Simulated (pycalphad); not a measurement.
An equivalent pycalphad script:

```python
from pycalphad import Database, equilibrium, calculate, variables as v
import numpy as np
db = Database('COST507.tdb')
comps = ['MG', 'CU', 'ZN', 'VA']
phases = ['BCC_B2', 'CUMG2', 'CUZN_GAMMA', 'FCC_A1', 'HCP_A3', 'HCP_ZN', 'LAVES_C14', 'LAVES_C15', 'LAVES_C36', 'LIQUID', 'MG2ZN11', 'MG2ZN3', 'MG7ZN3', 'MGZN', 'MGZN2']
eq = equilibrium(db, comps, phases, {v.X('CU'): 0.0047, v.X('ZN'): 0.002, v.T: np.arange(1050, 349, -25), v.P: 101325, v.N: 1}, output=['HM', 'SM'])
```

CALPHAD calculation (pycalphad, COST 507 light-alloy database (1999)), 1 atm. These are 1990s assessments: newer ones move some temperatures and phases. Phase fractions are per mole of atoms. Kinetics are ignored, which matters at the lower temperatures.

Results at three of the temperatures:

```
T = 850.00 K, P = 101325 Pa, N = 1 mol of atoms
G = -37073 J/mol, H = 15850 J/mol, S = 62.26 J/(mol K)  (SER reference)
chemical potentials (J/mol): Mg -36795, Cu -74346, Zn -87850
phase             fraction      x(Mg)      x(Cu)      x(Zn)
HCP_A3              0.9351     0.9987   0.000269     0.0011
LIQUID              0.0649     0.9160     0.0686     0.0155
```

```
T = 500.00 K, P = 101325 Pa, N = 1 mol of atoms
G = -17986 J/mol, H = 5117 J/mol, S = 46.21 J/(mol K)  (SER reference)
chemical potentials (J/mol): Mg -17795, Cu -45671, Zn -47762
phase             fraction      x(Mg)      x(Cu)      x(Zn)
HCP_A3              0.9859     0.9985   7.08e-06     0.0015
CUMG2               0.0125     0.6667     0.3333       none
LAVES_C15           0.0016     0.3339     0.3203     0.3458
```

```
T = 450.00 K, P = 101325 Pa, N = 1 mol of atoms
G = -15746 J/mol, H = 3762 J/mol, S = 43.35 J/(mol K)  (SER reference)
chemical potentials (J/mol): Mg -15557, Cu -43525, Zn -44609
phase             fraction      x(Mg)      x(Cu)      x(Zn)
HCP_A3              0.9857     0.9991   1.77e-06   0.000914
CUMG2               0.0111     0.6667     0.3333       none
LAVES_C15           0.0031     0.3336     0.3145     0.3519
```

Changes of the phase set, refined by bisection:

```
T (K)          phases above             phases below
-----  --------------------  -----------------------
917.5                liquid             hcp + liquid
746.9          hcp + liquid     CUMG2 + hcp + liquid
740.9  CUMG2 + hcp + liquid              CUMG2 + hcp
541.7           CUMG2 + hcp  CUMG2 + hcp + LAVES_C15
```

Database names, with the compositions (at.%) that they take in these runs: CUMG2: Mg 67 Cu 33; LAVES_C15: Zn 34-36 Mg 33 Cu 30-32. HCP_A3 is hcp. An entry "none" or "no" means that the model of the phase leaves that element out.
